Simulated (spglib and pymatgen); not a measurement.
# Rb3ScF6 in P4/mnc

Space group P4/mnc (No. 128); a = 6.381 Å, b = 6.381 Å, c = 9.428 Å, α = 90.00°, β = 90.00°, γ = 90.00°

| atom | site | symmetry | x | y | z |
|---|---|---|---|---|---|
| Rb | 4d | 2.22 | 0.0000 | 0.5000 | 0.2500 |
| Rb | 2b | 4/m.. | 0.0000 | 0.0000 | 0.5000 |
| Sc | 2a | 4/m.. | 0.0000 | 0.0000 | 0.0000 |
| F | 8h | m.. | 0.1366 | 0.2860 | 0.0000 |
| F | 4e | 4.. | 0.0000 | 0.0000 | 0.2158 |

Question: Do the factor-group analysis of the Γ-point phonons.

Answer: Point group 4/mmm, 20 atoms in the primitive cell, 60 modes. Γ = 3A1g + 4A2g + 3B1g + 2B2g + 6Eg + 4A1u + 5A2u + 2B1u + B2u + 12Eu. Acoustic: A2u + Eu. IR active: 4A2u + 11Eu. Raman active: 3A1g + 3B1g + 2B2g + 6Eg. Silent: 4A2g + 4A1u + 2B1u + B2u. (Labels as in phonopy's character tables, standard setting.)

Structure: Materials Project mp-1209282, relaxed with DFT. Analysis: spglib and pymatgen, 0.01 Å.
